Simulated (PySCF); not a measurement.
Gas-phase reaction: 4 Ge(CH3)4 → 4 CH3GeH3 + 3 C4H8 (isobutene)

Energies from PySCF, thermal terms from the rigid-rotor harmonic-oscillator model, ideal gas at 1 bar. † marks an energy on the PBE0/def2-TZVP geometry and frequencies; other levels use their own. MP2 freezes the core. 6-31G* has spherical d functions here. All species are closed-shell singlets. B3LYP is the form with VWN-RPA correlation. Ge: all electrons, no relativistic terms. MP2 isn't extrapolated to the basis-set limit.

| level | ΔH°(298 K), kJ |
|---|---|
| B3LYP/6-31G* | 421 |
| B3LYP/def2-TZVP† | 450 |
| BLYP/def2-TZVP† | 410 |
| HF/def2-TZVP† | ___ |
| M06-2X/def2-TZVP† | 600 |
| MP2/def2-SVP† | ___ |
| MP2/def2-TZVPP† | ___ |
| PBE/def2-SVP | ___ |
| PBE/def2-TZVP† | 501 |
| LDA/def2-TZVP† | 558 |
| ωB97X-V/def2-TZVP† | 555 |

### Question
What belongs in the gaps?

### Answer

- HF/def2-TZVP†, ΔH°(298 K), kJ: 410
- MP2/def2-SVP†, ΔH°(298 K), kJ: 491
- MP2/def2-TZVPP†, ΔH°(298 K), kJ: 636
- PBE/def2-SVP, ΔH°(298 K), kJ: 458
